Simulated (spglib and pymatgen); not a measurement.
Space group I4/mcm (No. 140); a = 7.7047 Å, b = 7.7047 Å, c = 14.5506 Å, α = 90.00°, β = 90.00°, γ = 90.00°

```csv
atom,site,symmetry,x,y,z
Ca,4c,4/m..,0.0000,0.0000,0.0000
Ca,16l,..m,0.1668,0.3332,0.1497
Ge,4a,422,0.0000,0.0000,0.2500
Ge,8h,m.2m,0.3838,0.1162,0.0000
H,4b,-42m,0.0000,0.5000,0.2500
```

### Question
Expand the sites to the full conventional cell.

### Answer
36 atoms, in fractional coordinates:

```tsv
atom	x	y	z
Ca	0.0000	0.0000	0.0000
Ca	0.0000	0.0000	0.5000
Ca	0.5000	0.5000	0.0000
Ca	0.5000	0.5000	0.5000
Ca	0.1668	0.3332	0.1497
Ca	0.1668	0.3332	0.8503
Ca	0.1668	0.6668	0.3503
Ca	0.1668	0.6668	0.6497
Ca	0.3332	0.1668	0.3503
Ca	0.3332	0.1668	0.6497
Ca	0.3332	0.8332	0.1497
Ca	0.3332	0.8332	0.8503
Ca	0.6668	0.1668	0.1497
Ca	0.6668	0.1668	0.8503
Ca	0.6668	0.8332	0.3503
Ca	0.6668	0.8332	0.6497
Ca	0.8332	0.3332	0.3503
Ca	0.8332	0.3332	0.6497
Ca	0.8332	0.6668	0.1497
Ca	0.8332	0.6668	0.8503
Ge	0.0000	0.0000	0.2500
Ge	0.0000	0.0000	0.7500
Ge	0.5000	0.5000	0.2500
Ge	0.5000	0.5000	0.7500
Ge	0.1162	0.3838	0.5000
Ge	0.1162	0.6162	0.0000
Ge	0.3838	0.1162	0.0000
Ge	0.3838	0.8838	0.5000
Ge	0.6162	0.1162	0.5000
Ge	0.6162	0.8838	0.0000
Ge	0.8838	0.3838	0.0000
Ge	0.8838	0.6162	0.5000
H	0.0000	0.5000	0.2500
H	0.0000	0.5000	0.7500
H	0.5000	0.0000	0.2500
H	0.5000	0.0000	0.7500
```

The structure is the DFT-relaxed one (GGA, GGA+U or r2SCAN) of Materials Project entry mp-643912. By spglib and pymatgen, symprec 0.01 Å.
